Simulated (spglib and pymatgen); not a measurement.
```cif
data_F6O2V2
_chemical_formula_sum 'V2 O2 F6'
_space_group_name_H-M_alt 'P21'
_space_group_IT_number 4
_space_group_name_Hall 'P 2yb'
_cell_length_a 5.52082
_cell_length_b 5.40027
_cell_length_c 5.58381
_cell_angle_alpha 90.000
_cell_angle_beta 119.094
_cell_angle_gamma 90.000
loop_
_atom_site_label
_atom_site_type_symbol
_atom_site_symmetry_multiplicity
_atom_site_Wyckoff_symbol
_atom_site_fract_x
_atom_site_fract_y
_atom_site_fract_z
_atom_site_occupancy
V1 V 2 a 0.27595 0.05153 0.29476 1
O1 O 2 a 0.49215 0.21997 0.56073 1
F1 F 2 a 0.06016 0.89686 0.39909 1
F2 F 2 a 0.01875 0.27900 0.09565 1
F3 F 2 a 0.42488 0.05264 0.07785 1
```

Q: Do the factor-group analysis of the Γ-point phonons.

A: Point group 2, 10 atoms in the primitive cell, 30 modes. Γ = 15A + 15B. Acoustic: A + 2B. IR active: 14A + 13B. Raman active: 14A + 13B. Silent: none. (Labels as in phonopy's character tables, standard setting.)

Q: Which tensor components does the point group allow?

A: 
- Point group: 2
- Centre of inversion: no
- Chiral (Sohncke) group: yes
- Spontaneous polarisation: allowed, components y
- Dielectric tensor: 4 independent; non-zero ε11, ε22, ε33, ε13
- Piezoelectric tensor: 8 independent; non-zero d14, d16, d21, d22, d23, d25, d34, d36
- Elastic tensor: 13 independent; non-zero C11, C12, C13, C15, C22, C23, C25, C33, C35, C44, C46, C55, C66

(Cartesian frame: b along y, a along x; Voigt indices.)

The structure is the DFT-relaxed one (GGA, GGA+U or r2SCAN) of Materials Project entry mp-781081. Analysis: spglib and pymatgen, 0.01 Å.
